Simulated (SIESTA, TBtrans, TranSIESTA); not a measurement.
# SZ against a PBE, DZP reference: atomic chains with a guest or a stretched bond

How far does the conductance move between the reference level (PBE, DZP, open boundaries) and SZ, and what does the change save or cost?

Set-up. SIESTA 5.4.2 with TranSIESTA and TBtrans: numerical atomic orbitals, PseudoDojo norm-conserving files converted to PSML, energy shift 0.01 Ry unless named, half-infinite leads by self-energies, 300 K. The conductance is the thermal mean of T(E) in units of G0 = 2e²/h for one cell. Reference: PBE, DZP, open boundaries. Compared level: one orbital a valence shell, no polarisation. Both levels of a row ran on one geometry, relaxed or as built as listed.

What came out:

```tsv
row	junction	relaxed	channels of the lead, reference	G (G0), reference	G (G0), SZ	ratio	r.m.s. difference of T(E), ±0.6 eV	core-min, reference	core-min, SZ
1	Pt chain with an H atom on top of one atom	yes	4.00	3.10	2.80	0.902	0.42	1.5	1.3
2	2 Zr atoms in a Sn chain	no	3.00	2.69	2.53	0.941	0.12	1.8	1.7
3	BN in line between two Pt chains	no	4.00	1.92	2.10	1.09	0.18	1.8	1.3
4	N2 in line between two C chains	yes	2.00	1.82	1.82	0.997	0.0056	1.1	0.53
5	C4 chain between two Al chains	yes	2.00	1.41	1.55	1.10	0.11	2.4	1.8
6	Al chain with an H atom on top of one atom	yes	2.00	1.30	1.30	0.998	0.12	1.7	1.1
7	Al chain with one bond drawn out by 0.8 Å	no	2.00	1.26	1.23	0.982	0.089	2.8	2.1
8	H2 in line between two Pt chains	yes	4.00	0.941	0.992	1.05	0.15	1.2	0.89
9	Cr chain with two Al atoms in line	no	2.00	0.768	0.801	1.04	0.039	11	5.7
```

What this shows: 9 of the 9 junctions come within 10 % of PBE with DZP, and 9 within a factor of 2. The geometric mean of the ratios, exp of the mean of their logarithms, is exp(0.010) = 1.01; ratios over 1.02: 4, under 0.98: 2; without the row that departs most the mean is 1.02. The largest departure in the logarithm is row 1 (Pt chain with an H atom on top of one atom), a ratio of 0.902. The cost is 0.46 to 0.90 times that of the reference, 0.72 at the median.

**Limits.** DZP is a reference here, not the truth: the basis is incomplete, most of all across vacuum, semilocal functionals misplace levels, and spin-orbit coupling is left out. Row 9 is spin-polarised from a ferromagnetic start (T and channels are means of the spins), the others not, though low-coordinated Pt and Zr can carry moments. Times come from shared hosts. Of the 420 sessions of this class, the number left out whole is 136, for an early edition of the runs, faulty files, no convergence, a gapped lead or one at a band edge, G over 15 % from T(E_F), a Fermi level near vacuum, forces over 9 eV/Å or a relaxation far from its end, over 0.1 electron out of balance, couplings past the next layer or a poor join to the electrodes, a rerun that disagreed, or no guest. 63 sessions, partly the same, have records that are kept apart from joined tables.

Measured cost of this study's runs, whether or not they are used above, on shared hosts:

| program | run | level | formula | atoms | k-mesh | basis | transverse mesh | hardware | runs | wall time |
| --- | --- | --- | --- | --- | --- | --- | --- | --- | --- | --- |
| SIESTA | relaxation | PBE | HPt13 | 14 | 1×1×3 | DZP | – | 2 MPI ranks of Intel Xeon 6975P-C (Granite Rapids) | 1 | 5.3 min |
| SIESTA | SCF | PBE | Pt | 4 | 1×1×2 | DZP; SZ | 1×1 | 2 MPI ranks of Intel Xeon 6975P-C (Granite Rapids) | 2 | 3.8 to 5.2 s each |
| TranSIESTA | SCF | PBE | HPt13 | 14 | 1×1×2 | DZP; SZ | 1×1 | 2 MPI ranks of Intel Xeon 6975P-C (Granite Rapids) | 2 | 34 to 37 s each |
| TBtrans | transmission | PBE | HPt13 | 14 | 1×1×2 | DZP; SZ | 1×1 | 2 MPI ranks of Intel Xeon 6975P-C (Granite Rapids) | 2 | 1.4 to 3.2 s each |
| SIESTA | SCF | PBE | Sn; Pt | 3 to 4 | 1×1×2 | DZP; SZ | 1×1 | 2 MPI ranks of Arm Neoverse V2 | 4 | 3.6 to 6.5 s each |
| TranSIESTA | SCF | PBE | ZrSn5; BPt12N | 12 to 14 | 1×1×2 | DZP; SZ | 1×1 | 2 MPI ranks of Arm Neoverse V2 | 4 | 33 to 47 s each |
| TBtrans | transmission | PBE | ZrSn5; BPt12N | 12 to 14 | 1×1×2 | DZP; SZ | 1×1 | 2 MPI ranks of Arm Neoverse V2 | 4 | 0.89 to 4.2 s each |
| SIESTA | relaxation | PBE | C8N | 18 | 1×1×4 | DZP | – | 1 thread of Intel Xeon Platinum 8559C (Emerald Rapids) | 1 | 3.4 min |
| SIESTA | SCF | PBE | C | 6 | 1×1×2 | DZP; SZ | 1×1 | 1 thread of Intel Xeon Platinum 8559C (Emerald Rapids) | 2 | 4.6 to 11 s each |
| TranSIESTA | SCF | PBE | C8N | 18 | 1×1×2 | DZP; SZ | 1×1 | 1 thread of Intel Xeon Platinum 8559C (Emerald Rapids) | 2 | 26 to 51 s each |
| TBtrans | transmission | PBE | C8N | 18 | 1×1×2 | DZP; SZ | 1×1 | 1 thread of Intel Xeon Platinum 8559C (Emerald Rapids) | 2 | 1 to 7.2 s each |
| SIESTA | relaxation | PBE | Al3C | 16 | 1×1×3 | DZP | – | 2 MPI ranks of AMD EPYC 7R13 (Zen 3) | 1 | 3.5 min |
| SIESTA | SCF | PBE | Al | 4 | 1×1×2 | DZP; SZ | 1×1 | 2 MPI ranks of AMD EPYC 7R13 (Zen 3) | 2 | 3.9 to 6.7 s each |
| TranSIESTA | SCF | PBE | Al3C | 16 | 1×1×2 | DZP; SZ | 1×1 | 2 MPI ranks of AMD EPYC 7R13 (Zen 3) | 2 | 49 to 63 s each |
| TBtrans | transmission | PBE | Al3C | 16 | 1×1×2 | DZP; SZ | 1×1 | 2 MPI ranks of AMD EPYC 7R13 (Zen 3) | 2 | 0.95 to 1.9 s each |
| SIESTA | relaxation | PBE | Al13H | 14 | 1×1×3 | DZP | – | 2 MPI ranks of Intel Xeon Platinum 8559C (Emerald Rapids) | 1 | 12 min |
| SIESTA | SCF | PBE | Al | 4 | 1×1×2 | DZP; SZ | 1×1 | 2 MPI ranks of Intel Xeon Platinum 8559C (Emerald Rapids) | 2 | 3.2 to 5.6 s each |
| TranSIESTA | SCF | PBE | Al13H | 14 | 1×1×2 | DZP; SZ | 1×1 | 2 MPI ranks of Intel Xeon Platinum 8559C (Emerald Rapids) | 2 | 30 to 44 s each |
| TBtrans | transmission | PBE | Al13H | 14 | 1×1×2 | DZP; SZ | 1×1 | 2 MPI ranks of Intel Xeon Platinum 8559C (Emerald Rapids) | 2 | 0.88 to 1.8 s each |
| SIESTA | SCF | PBE | Al | 4 | 1×1×2 | DZP; SZ | 1×1 | 1 thread of Intel Xeon Platinum 8259CL at 2.50GHz (Skylake/Cascade Lake) | 2 | 12 to 21 s each |
| TranSIESTA | SCF | PBE | Al | 12 | 1×1×2 | DZP; SZ | 1×1 | 1 thread of Intel Xeon Platinum 8259CL at 2.50GHz (Skylake/Cascade Lake) | 2 | 1.9 to 2.4 min each |
| TBtrans | transmission | PBE | Al | 12 | 1×1×2 | DZP; SZ | 1×1 | 1 thread of Intel Xeon Platinum 8259CL at 2.50GHz (Skylake/Cascade Lake) | 2 | 1 to 5.2 s each |
| SIESTA | relaxation | PBE | HPt6 | 14 | 1×1×3 | DZP | – | 1 thread of Intel Xeon 6975P-C (Granite Rapids) | 1 | 2.9 min |
| SIESTA | SCF | PBE | Pt | 4 | 1×1×2 | DZP; SZ | 1×1 | 1 thread of Intel Xeon 6975P-C (Granite Rapids) | 2 | 5.7 to 8.4 s each |
| TranSIESTA | SCF | PBE | HPt6 | 14 | 1×1×2 | DZP; SZ | 1×1 | 1 thread of Intel Xeon 6975P-C (Granite Rapids) | 2 | 46 to 60 s each |
| TBtrans | transmission | PBE | HPt6 | 14 | 1×1×2 | DZP; SZ | 1×1 | 1 thread of Intel Xeon 6975P-C (Granite Rapids) | 2 | 1.5 to 5.3 s each |
| SIESTA | SCF | PBE, spin-polarised | Cr | 4 | 1×1×2 | DZP; SZ | 1×1 | 4 MPI ranks of Arm Neoverse N1 | 2 | 7.7 to 11 s each |
| TranSIESTA | SCF | PBE, spin-polarised | AlCr6 | 14 | 1×1×2 | DZP; SZ | 1×1 | 4 MPI ranks of Arm Neoverse N1 | 2 | 75 s to 2.5 min each |
| TBtrans | transmission | PBE, spin-polarised | AlCr6 | 14 | 1×1×2 | DZP; SZ | 1×1 | 4 MPI ranks of Arm Neoverse N1 | 2 | 2 to 7.9 s each |

Each time is that of one step. Some steps read the files of earlier runs, which need not all be listed here.

[Logs are printed without paths, hosts, clocks, repeated set-up lines and the standing remarks that a program may print on its own settings, such as how far it seeks lower states.]
